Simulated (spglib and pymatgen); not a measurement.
**ZrFeAs in Pnma**

Space group Pnma (No. 62); a = 6.5211 Å, b = 3.9109 Å, c = 7.3451 Å, α = 90.00°, β = 90.00°, γ = 90.00°

```tsv
atom	site	symmetry	x	y	z
Zr	4c	.m.	0.0140	0.2500	0.8102
Fe	4c	.m.	0.1493	0.2500	0.4330
As	4c	.m.	0.2748	0.2500	0.1115
```

In the conventional cell, repeated periodically, the As atom at (0.2748, 0.2500, 0.1115) of the first cell is replaced by Sc; no atom relaxes.

Task: What space group results, and how do the sites split?

Result: Monoclinic, point group m (order 2, from 8), Pearson symbol mP12. Geometry alone; nothing is said of energy. Sites in one of the equivalent settings:

Space group Pm (No. 6); a = 6.521 Å, b = 3.911 Å, c = 7.345 Å, α = 90.00°, β = 90.00°, γ = 90.00°

| atom | site | symmetry | x | y | z |
|---|---|---|---|---|---|
| Zr | 1b | m | 0.9860 | 0.5000 | 0.1898 |
| Zr | 1a | m | 0.0140 | 0.0000 | 0.8102 |
| Zr | 1a | m | 0.5140 | 0.0000 | 0.6898 |
| Zr | 1b | m | 0.4860 | 0.5000 | 0.3102 |
| Fe | 1b | m | 0.3507 | 0.5000 | 0.9330 |
| Fe | 1a | m | 0.6493 | 0.0000 | 0.0670 |
| Fe | 1a | m | 0.1493 | 0.0000 | 0.4330 |
| Fe | 1b | m | 0.8507 | 0.5000 | 0.5670 |
| As | 1b | m | 0.2252 | 0.5000 | 0.6115 |
| As | 1a | m | 0.7748 | 0.0000 | 0.3885 |
| Sc | 1a | m | 0.2748 | 0.0000 | 0.1115 |
| As | 1b | m | 0.7252 | 0.5000 | 0.8885 |

The structure is the DFT-relaxed one (GGA, GGA+U or r2SCAN) of Materials Project entry mp-1207418. Analysis: spglib and pymatgen, 0.01 Å.
